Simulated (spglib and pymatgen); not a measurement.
Simulated powder pattern, Cu Kα1, λ = 1.54056 Å (kinematic, ideal powder, no thermal factors, no anomalous dispersion; the 14 strongest lines at most, above 1 %, up to 2θ = 90°):

| 2θ (°) | I/Imax (%) |
|---|---|
| 18.65 | 23 |
| 28.10 | 43 |
| 32.60 | 21 |
| 37.82 | 25 |
| 42.39 | 24 |
| 43.56 | 100 |
| 54.47 | 11 |
| 55.45 | 17 |
| 58.09 | 14 |
| 68.29 | 17 |
| 75.40 | 6.6 |
| 78.36 | 17 |
| 83.77 | 19 |
| 84.58 | 14 |

Q: Pick the candidate that matches the pattern.
A) IrF3, R-3c, hexagonal axes (No. 167), a = b = 4.9589 Å, c = 13.7148 Å, α = β = 90.00°, γ = 120.00°
B) MnGe, P2₁3 (No. 198), a = b = c = 4.7250 Å, α = β = γ = 90.00°
C) Mn3Ir, P6₃/mmc (No. 194), a = b = 5.4894 Å, c = 4.2613 Å, α = β = 90.00°, γ = 120.00°
D) Mn3Ge, Fm-3m (No. 225), a = b = c = 5.7649 Å, α = β = γ = 90.00°

A: C, Mn3Ir, P6₃/mmc (No. 194), a = b = 5.4894 Å, c = 4.2613 Å, α = β = 90.00°, γ = 120.00°

Other candidates: Mn3Ge, DFT-relaxed, Materials Project mp-865027; MnGe, DFT-relaxed, Materials Project mp-1078464; IrF3, DFT-relaxed, Materials Project mp-2437.

Structure: Materials Project mp-864735, relaxed with DFT. (spglib and pymatgen; tolerance 0.01 Å.)
